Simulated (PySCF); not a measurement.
Gas-phase reaction: 2 CH3I + H2 = 2 HI + C2H6

Computed with PySCF and rigid-rotor harmonic-oscillator thermochemistry at 1 bar. † marks an energy on the PBE0/def2-TZVP geometry and frequencies; other levels use their own. MP2 freezes the core. All species are closed-shell singlets. I: scalar-relativistic def2 core potential, no spin-orbit coupling. MP2 isn't extrapolated to the basis-set limit.

ωB97X-V/def2-TZVP† gives ΔH°(298 K) = -68 kJ.

What do MP2/def2-SVP†, M06-2X/def2-TZVP†, PBE0/def2-TZVP give?

MP2/def2-SVP†: -95 kJ; M06-2X/def2-TZVP†: -55 kJ; PBE0/def2-TZVP: -70 kJ. For scale, ΔH°(298 K) is -68 kJ at this level, -67 kJ at ωB97M-V/def2-TZVP†, and runs from -139 to -55 kJ over the 18 levels computed.
